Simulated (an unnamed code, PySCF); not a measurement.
The molecule NaMg-, closed-shell singlet (lowest of 2S+1 = 1, 3 at CCSD(T)/def2-TZVPP on PBE0 minima; our sources give no spin for the ground state, which may be another).

Constants: fifth-degree fit in 1/R to seven points, most abundant isotopes. Runs in def2 and cc sets follow the lowest solution found near the PBE0 minimum. The singlet is held restricted. HF and MP2 rows in def2 and cc sets belong to the determinant that coupled cluster picked by its CCSD energy.

The values were computed with the unnamed code (Gaussian basis) for Hartree–Fock, density functionals and correlated methods; PySCF for 6-31G* rows. Values without a source in brackets are computed.

| level | r_e (Å) | ω_e (cm⁻¹) | α_e (cm⁻¹) | ω_e x_e (cm⁻¹) |
|---|---|---|---|---|
| PBE/def2-TZVPP | 3.796 | 83 | 0.0015 | 0.86 |
| BP86/6-31G* | 3.797 | 81 | 0.0016 | 0.92 |
| r2SCAN/def2-TZVPP | 3.821 | 83 | 0.0014 | 0.81 |
| B97M-V/def2-TZVPP | 3.928 | 71 | 0.0015 | 0.87 |
| B3LYP/6-31G* | 3.904 | 71 | 0.0017 | 1.0 |
| B3LYP/def2-TZVPP | 3.949 | 67 | 0.0018 | 0.93 |
| PBE0/def2-TZVPP | 3.849 | 80 | 0.0014 | 0.79 |
| BHLYP/def2-TZVPP | 4.067 | 60 | 0.0017 | 0.83 |
| CAM-B3LYP/def2-TZVPP | 4.029 | 62 | 0.0018 | 0.84 |
| wB97X-V/def2-TZVPP | 4.037 | 67 | 0.0014 | 0.70 |
| wB97M-V/def2-TZVPP | 3.987 | 73 | 0.0012 | 0.63 |
| B2PLYP/def2-TZVPP | 3.961 | 67 | 0.0017 | 0.82 |
| MP2/6-31G* | 3.923 | 72 | 0.0018 | 1.0 |
| MP2/def2-TZVPP | 3.992 | 68 | 0.0014 | 0.65 |
| MP2/def2-QZVPP | 3.739 | 82 | 0.0020 | 1.4 |
| SCS-MP2/def2-TZVPP | 4.074 | 63 | 0.0014 | 0.61 |
| SCS-MP2/def2-QZVPP | 3.803 | 76 | 0.0022 | 1.4 |
| CCSD/def2-TZVPP | 4.029 | 64 | 0.0016 | 0.88 |
| CCSD/def2-QZVPP | 3.784 | 77 | 0.0023 | 1.5 |
| CCSD(T)/def2-TZVPP | 3.895 | 74 | 0.0015 | 0.75 |

Correlated levels freeze the inner cores; with def2 sets outer-core shells near the valence are correlated too. Rows in 6-31G* carry no dispersion term and start afresh at each structure (6-31G* with six Cartesian d functions). MP2/6-31G* freezes PySCF's default core, which is smaller on s-block atoms.

Doubts at one or more of the structures used: a restricted determinant that unrestricted orbitals would lower (B2PLYP/def2-TZVPP, MP2/def2-TZVPP, MP2/def2-QZVPP, SCS-MP2/def2-TZVPP, SCS-MP2/def2-QZVPP, CCSD/def2-TZVPP, CCSD/def2-QZVPP, CCSD(T)/def2-TZVPP).

The unnamed code is a first-principles code.
